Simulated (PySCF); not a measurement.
Zr(OH)4 (H4O4Zr), SMILES [OH][Zr]([OH])([OH])[OH], multiplicity 1.

Geometry: r2SCAN-D4/def2-SVP. The spin state was assumed, not searched. The isomer is the one that the SMILES or the coordinates give; other isomers of the formula were not compared. The def2 effective core potentials stand for the cores of Zr; spin–orbit coupling is left out. One conformer was computed; it need not be the lowest.

Two levels are set side by side: PBE/def2-TZVP (PySCF) and r2SCAN/def2-TZVP (PySCF). Same geometry, gas phase. Differences are taken from unrounded values.

```csv
quantity,PBE
orbital gap (eV),6.15
highest occupied level (eV),-6.78
lowest empty level (eV),-0.63
mean polarisability (bohr³),55.2
```

Problem. These are the PBE values. What does r2SCAN give? (The exact figures need the calculation; the answer reports its results.)

Solution. 
```json
[
 {"quantity": "orbital gap (eV)", "r2SCAN": "7.17", "PBE minus r2SCAN": "-1.02"},
 {"quantity": "highest occupied level (eV)", "r2SCAN": "-7.16", "PBE minus r2SCAN": "0.38"},
 {"quantity": "lowest empty level (eV)", "r2SCAN": "0.01", "PBE minus r2SCAN": "-0.64"},
 {"quantity": "mean polarisability (bohr³)", "r2SCAN": "52.5", "PBE minus r2SCAN": "2.7"}
]
```

Rough cost on one machine, each run with all the roots and properties that it gave: r2SCAN against PBE about 3 times.
